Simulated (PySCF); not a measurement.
PySCF job for C3H4O2, SMILES C(=C/O)/C=O, PBE/def2-TZVP. The structure is a stationary point at ωB97X-D3(BJ)/def2-SVP. One conformer was computed; it need not be the lowest.

```python
import numpy as np
from pyscf import gto, scf, dft, lo
from pyscf.data import radii
from pyscf.prop.polarizability import rks as pol

mol = gto.M(
    atom='''
    O    -0.88881275   -1.26696858    0.00000000
    C     0.34423116   -1.23678228   -0.00000000
    C     1.10703828   -0.00933649    0.00000000
    C     0.43093362    1.17913360   -0.00000000
    O    -0.87662427    1.28375157   -0.00000000
    H     0.90856755   -2.19644850   -0.00000000
    H     2.19737181   -0.02750759    0.00000001
    H     0.95196941    2.14565677    0.00000001
    H    -1.22763089    0.34594644   -0.00000000
    ''',
    basis='def2-TZVP',
    charge=0,
    spin=0,
    symmetry=True,
    max_memory=1600,
    verbose=4,
)
mf = dft.RKS(mol, xc='pbe').density_fit(auxbasis='def2-universal-jkfit')
mf.grids.level = 3
mf.conv_tol = 1e-10
mf.max_cycle = 100
mf.kernel()
mf.analyze()

dm = mf.make_rdm1()
dma, dmb = (dm[0], dm[1]) if dm.ndim == 3 else (dm / 2, dm / 2)
S, Zs, sl = mol.intor('int1e_ovlp'), mol.atom_charges(), mol.aoslice_by_atom()[:, 2:]
def atom_sum(d, blocks=sl):
    return np.array([d[p0:p1].sum() for p0, p1 in blocks])
pop = {'Mulliken': (atom_sum(np.diag(dma @ S)), atom_sum(np.diag(dmb @ S)))}
for name, c in (('lowdin', lo.orth_ao(mol, 'lowdin', pre_orth_ao=None)), ('meta_lowdin', lo.orth_ao(mol, 'meta_lowdin'))):
    c = S @ c
    pop[name] = (atom_sum(np.diag(c.T @ dma @ c)), atom_sum(np.diag(c.T @ dmb @ c)))
orbo = mf.mo_coeff[:, mf.mo_occ > 0]
c = S @ lo.vec_lowdin(lo.iao.iao(mol, orbo), S)
ref = lo.iao.reference_mol(mol).aoslice_by_atom()[:, 2:]
pop['IAO'] = (atom_sum(np.diag(c.T @ dma @ c), ref), atom_sum(np.diag(c.T @ dmb @ c), ref))
for name, (a, b) in pop.items():
    print(name, 'charges', (Zs - a - b).round(4), 'spin', (a - b).round(4))
PS, RS = (dma + dmb) @ S, (dma - dmb) @ S
mayer = np.array([[(PS[a:b, c:d] * PS[c:d, a:b].T + RS[a:b, c:d] * RS[c:d, a:b].T).sum() for c, d in sl] for a, b in sl])
c = S @ lo.orth_ao(mol, 'lowdin', pre_orth_ao=None)
wa, wb = c.T @ dma @ c, c.T @ dmb @ c
wiberg = np.array([[2 * (wa[a:b, e:f]**2 + wb[a:b, e:f]**2).sum() for e, f in sl] for a, b in sl])
for i in range(mol.natm):
    for j in range(i):
        if max(mayer[i, j], wiberg[i, j]) > 0.1:
            print(f'bond order {mol.atom_symbol(j)}{j + 1}-{mol.atom_symbol(i)}{i + 1}: Mayer {mayer[i, j]:.3f}, Wiberg (Lowdin) {wiberg[i, j]:.3f}')
# multipoles about the centre of nuclear charge
Zn = np.array([gto.charge(mol.atom_pure_symbol(i)) for i in range(mol.natm)])
O = Zn @ mol.atom_coords() / Zn.sum()
R = mol.atom_coords() - O
with mol.with_common_orig(O):
    r, rr = mol.intor('int1e_r'), mol.intor('int1e_rr').reshape(3, 3, mol.nao, mol.nao)
dip = (Zs @ R - np.einsum('xij,ij->x', r, dma + dmb)) * 2.541746473
q2 = np.einsum('a,ax,ay->xy', Zs, R, R) - np.einsum('xyij,ij->xy', rr, dma + dmb)
quad = (1.5 * q2 - 0.5 * np.trace(q2) * np.eye(3)) * 1.3450342
print('dipole / D', dip.round(4), 'traceless quadrupole (Buckingham) / D A', quad.round(4))
# charges fitted to the electrostatic potential on shells of 1.4 to 2.0 van der Waals radii
rv = radii.VDW[Zn]
leb = dft.LebedevGrid.MakeAngularGrid(50)[:, :3]
pts = np.vstack([p for s in (1.4, 1.6, 1.8, 2.0) for i in range(mol.natm) for p in [mol.atom_coord(i) + s * rv[i] * leb]
                 for p in [p[(np.linalg.norm(p[:, None] - mol.atom_coords(), axis=2) >= s * rv - 1e-6).all(1)]]])
A = 1 / np.linalg.norm(pts[:, None] - mol.atom_coords(), axis=2)
V = A @ Zs - np.hstack([np.einsum('gij,ij->g', mol.intor('int1e_grids', grids=p), dma + dmb) for p in np.array_split(pts, 40)])
n = mol.natm
esp = np.linalg.solve(np.block([[A.T @ A, np.ones((n, 1))], [np.ones((1, n)), np.zeros((1, 1))]]), np.r_[A.T @ V, mol.charge])[:n]
print('ESP charges', esp.round(4))
p = pol.Polarizability(mf)
p.max_cycle_cphf = 60
try:
    alpha = p.polarizability()
except RuntimeError as err:
    print('polarisability failed:', err)
```

Program output:

```
PySCF version 2.14.0

[INPUT] verbose = 4
[INPUT] num. atoms = 9
[INPUT] num. electrons = 38
[INPUT] charge = 0
[INPUT] spin (= nelec alpha-beta = 2S) = 0
[INPUT] symmetry True subgroup None
[INPUT] Mole.unit = angstrom
[INPUT] Symbol           X                Y                Z      unit          X                Y                Z       unit  Magmom
[INPUT]  1 O     -0.888812750000  -1.266968580000   0.000000000000 AA   -1.679612673522  -2.394223624629   0.000000000000 Bohr   0.0
[INPUT]  2 C      0.344231160000  -1.236782280000   0.000000000000 AA    0.650502615941  -2.337179784915   0.000000000000 Bohr   0.0
[INPUT]  3 C      1.107038280000  -0.009336490000   0.000000000000 AA    2.091999158610  -0.017643409065   0.000000000000 Bohr   0.0
[INPUT]  4 C      0.430933620000   1.179133600000   0.000000000000 AA    0.814346519667   2.228239568272   0.000000000000 Bohr   0.0
[INPUT]  5 O     -0.876624270000   1.283751570000   0.000000000000 AA   -1.656579784447   2.425938879280   0.000000000000 Bohr   0.0
[INPUT]  6 H      0.908567550000  -2.196448500000   0.000000000000 AA    1.716943835167  -4.150686111712   0.000000000000 Bohr   0.0
[INPUT]  7 H      2.197371810000  -0.027507590000   0.000000010000 AA    4.152430914740  -0.051981811447   0.000000018897 Bohr   0.0
[INPUT]  8 H      0.951969410000   2.145656770000   0.000000010000 AA    1.798961463864   4.054703652619   0.000000018897 Bohr   0.0
[INPUT]  9 H     -1.227630890000   0.345946440000   0.000000000000 AA   -2.319886164156   0.653744025368   0.000000000000 Bohr   0.0

nuclear repulsion = 165.495585491594
point group symmetry = Cs
symmetry origin: [3.97837081e-09 9.94592715e-10 9.94592697e-10]
symmetry axis x: [1.00000000e+00 1.85031401e-09 1.05990880e-09]
symmetry axis y: [ 1.85031401e-09 -1.00000000e+00 -3.98936044e-10]
symmetry axis z: [-1.05990880e-09 -3.98936122e-10  1.00000000e+00]
num. orbitals of irrep A' = 125
num. orbitals of irrep A" = 54
number of shells = 71
number of NR pGTOs = 262
[...]
MO #125 (A' #87), energy= 3.12547243411322 occ= 0
MO #126 (A' #88), energy= 3.1958397931798 occ= 0
MO #127 (A" #39), energy= 3.21648543042328 occ= 0
MO #128 (A' #89), energy= 3.27850136031455 occ= 0
MO #129 (A' #90), energy= 3.32258617267511 occ= 0
MO #130 (A" #40), energy= 3.37548978988532 occ= 0
MO #131 (A' #91), energy= 3.41708155117617 occ= 0
MO #132 (A' #92), energy= 3.43329752894536 occ= 0
MO #133 (A" #41), energy= 3.54541434814726 occ= 0
MO #134 (A' #93), energy= 3.56763240109307 occ= 0
MO #135 (A" #42), energy= 3.68663652841723 occ= 0
MO #136 (A' #94), energy= 3.70471754665033 occ= 0
MO #137 (A' #95), energy= 3.79274062953647 occ= 0
MO #138 (A' #96), energy= 3.88088068716723 occ= 0
MO #139 (A' #97), energy= 3.95104153106842 occ= 0
MO #140 (A' #98), energy= 3.99775675247693 occ= 0
MO #141 (A" #43), energy= 4.05900011802239 occ= 0
MO #142 (A' #99), energy= 4.14733413587868 occ= 0
MO #143 (A" #44), energy= 4.17304462510887 occ= 0
MO #144 (A' #100), energy= 4.21856314385607 occ= 0
MO #145 (A' #101), energy= 4.35358674010201 occ= 0
MO #146 (A' #102), energy= 4.38806208851921 occ= 0
MO #147 (A' #103), energy= 4.57793690493256 occ= 0
MO #148 (A' #104), energy= 4.62686626590849 occ= 0
MO #149 (A' #105), energy= 4.7149441327816 occ= 0
MO #150 (A' #106), energy= 4.74163283907571 occ= 0
MO #151 (A" #45), energy= 5.03448975512146 occ= 0
MO #152 (A' #107), energy= 5.12611775878653 occ= 0
MO #153 (A" #46), energy= 5.13833735230727 occ= 0
MO #154 (A" #47), energy= 5.31441495154616 occ= 0
MO #155 (A' #108), energy= 5.32073984056904 occ= 0
MO #156 (A" #48), energy= 5.39154868084422 occ= 0
MO #157 (A' #109), energy= 5.50452806429158 occ= 0
MO #158 (A" #49), energy= 5.70605741855035 occ= 0
MO #159 (A' #110), energy= 5.72338801121914 occ= 0
MO #160 (A" #50), energy= 5.89273420461313 occ= 0
MO #161 (A' #111), energy= 6.04793042553356 occ= 0
MO #162 (A' #112), energy= 6.10336506339636 occ= 0
MO #163 (A' #113), energy= 6.17167561611252 occ= 0
MO #164 (A" #51), energy= 6.17946644177941 occ= 0
MO #165 (A' #114), energy= 6.27757113403749 occ= 0
MO #166 (A" #52), energy= 6.29051297266121 occ= 0
MO #167 (A' #115), energy= 6.52179883145531 occ= 0
MO #168 (A" #53), energy= 6.57531010075446 occ= 0
MO #169 (A' #116), energy= 6.62473884770088 occ= 0
MO #170 (A" #54), energy= 6.64688925029864 occ= 0
MO #171 (A' #117), energy= 6.81603353989759 occ= 0
MO #172 (A' #118), energy= 6.85031836328004 occ= 0
MO #173 (A' #119), energy= 6.95854437195975 occ= 0
MO #174 (A' #120), energy= 7.07690072684021 occ= 0
MO #175 (A' #121), energy= 22.0252231640958 occ= 0
MO #176 (A' #122), energy= 22.3803939589749 occ= 0
MO #177 (A' #123), energy= 22.6290403981967 occ= 0
MO #178 (A' #124), energy= 43.3253011586276 occ= 0
MO #179 (A' #125), energy= 43.4002860586227 occ= 0
 ** Mulliken pop on meta-lowdin orthogonal AOs  **
 ** Mulliken pop  **
pop of  0 O 1s            1.99993
pop of  0 O 2s            1.68499
pop of  0 O 3s            0.00754
pop of  0 O 4s            0.00037
pop of  0 O 5s            0.00006
pop of  0 O 2px           1.46361
pop of  0 O 2py           1.81014
pop of  0 O 2pz           1.42912
pop of  0 O 3px           0.00254
pop of  0 O 3py           0.00589
pop of  0 O 3pz           0.00225
pop of  0 O 4px           0.00006
pop of  0 O 4py           0.00040
pop of  0 O 4pz           0.00004
pop of  0 O 3dxy          0.00171
pop of  0 O 3dyz          0.00013
pop of  0 O 3dz^2         0.00227
pop of  0 O 3dxz          0.00250
pop of  0 O 3dx2-y2       0.00548
pop of  0 O 4dxy          0.00010
pop of  0 O 4dyz          0.00002
pop of  0 O 4dz^2         0.00023
pop of  0 O 4dxz          0.00005
pop of  0 O 4dx2-y2       0.00031
pop of  0 O 4f-3          0.00009
pop of  0 O 4f-2          0.00000
pop of  0 O 4f-1          0.00001
pop of  0 O 4f+0          0.00005
pop of  0 O 4f+1          0.00022
pop of  0 O 4f+2          0.00009
pop of  0 O 4f+3          0.00044
pop of  1 C 1s            1.99986
pop of  1 C 2s            0.96873
pop of  1 C 3s            0.00713
pop of  1 C 4s            0.00079
pop of  1 C 5s            0.00016
pop of  1 C 2px           0.88260
pop of  1 C 2py           1.07703
pop of  1 C 2pz           0.80636
pop of  1 C 3px           0.01445
pop of  1 C 3py           0.00640
pop of  1 C 3pz           0.00066
pop of  1 C 4px           0.00116
pop of  1 C 4py           0.00087
pop of  1 C 4pz           0.00001
pop of  1 C 3dxy          0.00458
pop of  1 C 3dyz          0.00064
pop of  1 C 3dz^2         0.00169
pop of  1 C 3dxz          0.00310
pop of  1 C 3dx2-y2       0.00179
pop of  1 C 4dxy          0.00045
pop of  1 C 4dyz          0.00003
pop of  1 C 4dz^2         0.00009
pop of  1 C 4dxz          0.00012
pop of  1 C 4dx2-y2       0.00060
pop of  1 C 4f-3          0.00021
pop of  1 C 4f-2          0.00001
pop of  1 C 4f-1          0.00060
pop of  1 C 4f+0          0.00039
pop of  1 C 4f+1          0.00070
pop of  1 C 4f+2          0.00005
pop of  1 C 4f+3          0.00123
pop of  2 C 1s            1.99985
pop of  2 C 2s            0.99128
pop of  2 C 3s            0.00397
pop of  2 C 4s            0.00057
pop of  2 C 5s            0.00009
pop of  2 C 2px           1.09671
pop of  2 C 2py           1.01357
pop of  2 C 2pz           1.14846
pop of  2 C 3px           0.00417
pop of  2 C 3py           0.00561
pop of  2 C 3pz           0.00475
pop of  2 C 4px           0.00085
pop of  2 C 4py           0.00107
pop of  2 C 4pz           0.00006
pop of  2 C 3dxy          0.00181
pop of  2 C 3dyz          0.00009
pop of  2 C 3dz^2         0.00207
pop of  2 C 3dxz          0.00033
pop of  2 C 3dx2-y2       0.00071
pop of  2 C 4dxy          0.00029
pop of  2 C 4dyz          0.00014
pop of  2 C 4dz^2         0.00016
pop of  2 C 4dxz          0.00016
pop of  2 C 4dx2-y2       0.00078
pop of  2 C 4f-3          0.00014
pop of  2 C 4f-2          0.00000
pop of  2 C 4f-1          0.00042
pop of  2 C 4f+0          0.00044
pop of  2 C 4f+1          0.00062
pop of  2 C 4f+2          0.00009
pop of  2 C 4f+3          0.00114
pop of  3 C 1s            1.99986
pop of  3 C 2s            0.96599
pop of  3 C 3s            0.00555
pop of  3 C 4s            0.00085
pop of  3 C 5s            0.00016
pop of  3 C 2px           0.83945
pop of  3 C 2py           1.10734
pop of  3 C 2pz           0.88234
pop of  3 C 3px           0.01088
pop of  3 C 3py           0.00661
pop of  3 C 3pz           0.00060
pop of  3 C 4px           0.00088
pop of  3 C 4py           0.00093
pop of  3 C 4pz           0.00004
pop of  3 C 3dxy          0.00276
pop of  3 C 3dyz          0.00065
pop of  3 C 3dz^2         0.00201
pop of  3 C 3dxz          0.00371
pop of  3 C 3dx2-y2       0.00185
pop of  3 C 4dxy          0.00056
pop of  3 C 4dyz          0.00007
pop of  3 C 4dz^2         0.00016
pop of  3 C 4dxz          0.00006
pop of  3 C 4dx2-y2       0.00049
pop of  3 C 4f-3          0.00015
pop of  3 C 4f-2          0.00001
pop of  3 C 4f-1          0.00069
pop of  3 C 4f+0          0.00040
pop of  3 C 4f+1          0.00063
pop of  3 C 4f+2          0.00003
pop of  3 C 4f+3          0.00105
pop of  4 O 1s            1.99993
pop of  4 O 2s            1.60926
pop of  4 O 3s            0.00431
pop of  4 O 4s            0.00097
pop of  4 O 5s            0.00005
pop of  4 O 2px           1.38566
pop of  4 O 2py           1.64716
pop of  4 O 2pz           1.70409
pop of  4 O 3px           0.00621
pop of  4 O 3py           0.00487
pop of  4 O 3pz           0.00307
pop of  4 O 4px           0.00006
pop of  4 O 4py           0.00077
pop of  4 O 4pz           0.00015
pop of  4 O 3dxy          0.00157
pop of  4 O 3dyz          0.00113
pop of  4 O 3dz^2         0.00343
pop of  4 O 3dxz          0.00142
pop of  4 O 3dx2-y2       0.00480
pop of  4 O 4dxy          0.00012
pop of  4 O 4dyz          0.00006
pop of  4 O 4dz^2         0.00037
pop of  4 O 4dxz          0.00004
pop of  4 O 4dx2-y2       0.00020
pop of  4 O 4f-3          0.00001
pop of  4 O 4f-2          0.00001
pop of  4 O 4f-1          0.00024
pop of  4 O 4f+0          0.00013
pop of  4 O 4f+1          0.00019
pop of  4 O 4f+2          0.00002
pop of  4 O 4f+3          0.00046
pop of  5 H 1s            0.90093
pop of  5 H 2s            0.00595
pop of  5 H 3s            0.00317
pop of  5 H 2px           0.00030
pop of  5 H 2py           0.00096
pop of  5 H 2pz           0.00004
pop of  6 H 1s            0.85619
pop of  6 H 2s            0.00492
pop of  6 H 3s            0.00273
pop of  6 H 2px           0.00066
pop of  6 H 2py           0.00006
pop of  6 H 2pz           0.00032
pop of  7 H 1s            0.85799
pop of  7 H 2s            0.00632
pop of  7 H 3s            0.00323
pop of  7 H 2px           0.00032
pop of  7 H 2py           0.00073
pop of  7 H 2pz           0.00012
pop of  8 H 1s            0.63512
pop of  8 H 2s            0.00920
pop of  8 H 3s            0.00578
pop of  8 H 2px           0.00096
pop of  8 H 2py           0.00161
pop of  8 H 2pz           0.00135
 [note: PySCF takes these on meta-Lowdin orbitals]
 ** Mulliken atomic charges  **
charge of    0O =     -0.42066
charge of    1C =      0.21751
charge of    2C =     -0.28040
charge of    3C =      0.16326
charge of    4O =     -0.38076
charge of    5H =      0.08865
charge of    6H =      0.13512
charge of    7H =      0.13129
charge of    8H =      0.34599
Dipole moment(X, Y, Z, Debye):  2.32144,  0.65321,  0.00000
Mulliken charges [-0.3351  0.0918 -0.1797  0.0511 -0.2859  0.0839  0.1236  0.1255  0.3247] spin [0. 0. 0. 0. 0. 0. 0. 0. 0.]
lowdin charges [ 0.0758 -0.3198 -0.2434 -0.2579  0.1558  0.1199  0.1489  0.14    0.1807] spin [0. 0. 0. 0. 0. 0. 0. 0. 0.]
meta_lowdin charges [-0.4207  0.2175 -0.2804  0.1633 -0.3808  0.0886  0.1351  0.1313  0.346 ] spin [0. 0. 0. 0. 0. 0. 0. 0. 0.]
IAO charges [-0.4155  0.2017 -0.3228  0.1405 -0.4054  0.1178  0.166   0.1634  0.3544] spin [0. 0. 0. 0. 0. 0. 0. 0. 0.]
bond order O1-C2: Mayer 1.835, Wiberg (Lowdin) 2.517
bond order O1-C3: Mayer 0.006, Wiberg (Lowdin) 0.215
bond order C2-C3: Mayer 1.193, Wiberg (Lowdin) 1.450
bond order C2-C4: Mayer 0.076, Wiberg (Lowdin) 0.283
bond order C3-C4: Mayer 1.575, Wiberg (Lowdin) 1.797
bond order C3-O5: Mayer 0.071, Wiberg (Lowdin) 0.223
bond order C4-O5: Mayer 1.350, Wiberg (Lowdin) 1.939
bond order C2-H6: Mayer 0.957, Wiberg (Lowdin) 0.862
bond order C3-H7: Mayer 0.926, Wiberg (Lowdin) 0.829
bond order C4-H7: Mayer 0.014, Wiberg (Lowdin) 0.110
bond order C3-H8: Mayer -0.013, Wiberg (Lowdin) 0.102
bond order C4-H8: Mayer 0.959, Wiberg (Lowdin) 0.856
bond order O1-H9: Mayer 0.196, Wiberg (Lowdin) 0.191
bond order C4-H9: Mayer 0.019, Wiberg (Lowdin) 0.113
bond order O5-H9: Mayer 0.744, Wiberg (Lowdin) 0.859
dipole / D [2.3214 0.6532 0.    ] traceless quadrupole (Buckingham) / D A [[ 1.1116 -0.8083  0.    ]
 [-0.8083  0.3654  0.    ]
 [ 0.      0.     -1.477 ]]
ESP charges [-0.5524  0.6045 -0.7603  0.4048 -0.5238  0.0014  0.234   0.0969  0.4948]
Isotropic polarizability 44.780386278
Polarizability anisotropy 29.2037755301
```

The run converged.
